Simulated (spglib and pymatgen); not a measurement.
```yaml
crystal:
  lattice:
    - [4.73801, 0.00000, 0.00000]
    - [0.00000, 4.81362, 0.00000]
    - [0.00000, 0.00000, 9.09694]
  atoms:
    - { symbol: Sm, position: [0.00000, 0.00000, 0.24717] }
    - { symbol: Sm, position: [0.00000, 0.00000, 0.75283] }
    - { symbol: In, position: [0.50000, 0.50000, 0.25236] }
    - { symbol: In, position: [0.50000, 0.50000, 0.74764] }
    - { symbol: In, position: [0.00000, 0.50000, 0.50000] }
    - { symbol: Sn, position: [0.00000, 0.50000, 0.00000] }
    - { symbol: Sn, position: [0.50000, 0.00000, 0.50000] }
    - { symbol: Sn, position: [0.50000, 0.00000, 0.00000] }
```

Q: Compute the reciprocal basis b1, b2, b3 (a_i·b_j = 2π δ_ij).

A: rows in 1/Å:
```
1.3261  0.0000  0.0000
0.0000  1.3053  0.0000
0.0000  0.0000  0.6907
```

Zone volume 1.196 Å⁻³.

Q: How many irreducible k-points remain of a Γ-centred 6×6×4 mesh, with time reversal?

A: 48 of 144.

Coordinates from mp-1219315 of the Materials Project (computed, not measured). Worked out with spglib and pymatgen to 0.01 Å.
